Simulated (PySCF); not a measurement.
Gas-phase reaction: GaH₃.NH₃ + 3 CH₂ ⇌ Ga(CH₃)₃.NH₃

Computed with PySCF and rigid-rotor harmonic-oscillator thermochemistry at 1 bar. † marks an energy on the PBE0/def2-TZVP geometry and frequencies; other levels use their own. MP2 freezes the core. Open shells (unrestricted): CH₂ (multiplicity 3); the rest are closed-shell singlets. Ga: all electrons, no relativistic terms. Adducts (GaH₃.NH₃, Ga(CH₃)₃.NH₃) have no counterpoise correction, and HF, PBE, BLYP, B3LYP and PBE0 lack dispersion. GaH₃.NH₃: computed as isolated molecules; such fragments, hydroxides, amides, oligomers or adducts are transient or little studied in the gas. MP2 isn't extrapolated to the basis-set limit.

PBE/def2-SVP gives ΔH°(298 K) = -1313 kJ.

Question: What do MP2/def2-SVP†, LDA/def2-TZVP†, ωB97X-V/def2-TZVP† give?

Answer: MP2/def2-SVP†: -1268 kJ; LDA/def2-TZVP†: -1505 kJ; ωB97X-V/def2-TZVP†: -1332 kJ. For scale, ΔH°(298 K) is -1313 kJ at this level, -1314 kJ at ωB97M-V/def2-TZVP†, and runs from -1608 to -846 kJ over the 18 levels computed († marks an energy on the PBE0/def2-TZVP geometry).
